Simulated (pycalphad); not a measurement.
All values are pycalphad results on the COST 507 light-alloy database (1999) (1 atm), not direct measurements. No gas phase is included, though pure Al would boil below 2777 °C. The database dates from 1999; later assessments differ in places, in temperatures and in the compounds included. Diffusion is slow at the low end, where real alloys seldom reach equilibrium.

Molar enthalpy of Ta-78.3Al (at.%) in equilibrium (SER reference):

| T (°C) | H (kJ/mol) | phases |
|---|---|---|
| 2777 | 84.67 | liquid |
| 2627 | 79.59 | liquid |
| 2477 | 74.53 | liquid |
| 2327 | 69.48 | liquid |
| 2177 | 64.45 | liquid |
| 2027 | 59.46 | liquid |
| 1877 | 54.49 | liquid |
| 1727 | 49.56 | liquid |
| 1677 | 47.93 | liquid |
| 1627 | 46.30 | liquid |
| 1577 | 24.52 | AL3M_D022 + liquid |
| 1427 | 15.88 | AL3M_D022 + liquid |
| 1277 | 10.58 | AL3M_D022 + liquid |
| 1127 | 5.70 | AL3M_D022 + liquid |
| 977 | 0.95 | AL3M_D022 + liquid |
| 827 | -3.76 | AL3M_D022 + liquid |
| 677 | -8.50 | AL3M_D022 + liquid |
| 627 | -11.52 | AL3M_D022 + fcc |
| 577 | -13.09 | AL3M_D022 + fcc |
| 527 | -14.62 | AL3M_D022 + fcc |
| 377 | -18.98 | AL3M_D022 + fcc |
| 227 | -23.11 | AL3M_D022 + fcc |

Cooling from 1627 °C to 627 °C, across the freezing range, releases 57.8 kJ/mol, or 957 J/g. The slope is 33 J/(mol K) in the liquid and 31 J/(mol K) just below the solidus, where it includes any heat of precipitation. Liquidus 1624 °C, solidus 661 °C. Changes were sought between steps of 50 K, so a narrower field can be missed.

Database names, with the compositions (at.%) that they take in these runs: AL3M_D022: Al 75 Ta 25.
